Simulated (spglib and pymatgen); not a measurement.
Film: K2LiAlF6, Fm-3m (No. 225), a = b = c = 7.9787 Å, α = β = γ = 90.00°.

Substrate: Cu, Fm-3m (No. 225), a = b = c = 3.5774 Å, α = β = γ = 90.00°; face (110).

Task: Find a small coincidence cell for low-index faces of K2LiAlF6 on Cu (110), and its misfit.

Result: Several could match; the one computed here: lattice matching after Zur and McGill, cells up to 250 Å², about 3 % in length and 1 % in angle, strain as put on the film; geometry alone, chemistry at the interface ignored.

| film face | film meshes | substrate meshes | area (Å²) | side 1 (Å) | side 2 (Å) | angle (°) | strain 1 (%) | strain 2 (%) |
|---|---|---|---|---|---|---|---|---|
| (001) | 7 | 25 | 226.2 | 12.65 | 18.07 | 82.0 | +0.3 | +1.3 |
| (110) | 4 | 19 | 171.9 | 11.03 | 15.59 | 90.0 | -2.3 | -2.3 |
| (111) | none | – | – | – | – | – | – | – |
| (211) | none | – | – | – | – | – | – | – |

Cu: Coordinates from mp-30 of the Materials Project (computed, not measured).

The structure is the DFT-relaxed one (GGA, GGA+U or r2SCAN) of Materials Project entry mp-9839. Analysis: spglib and pymatgen, 0.01 Å.
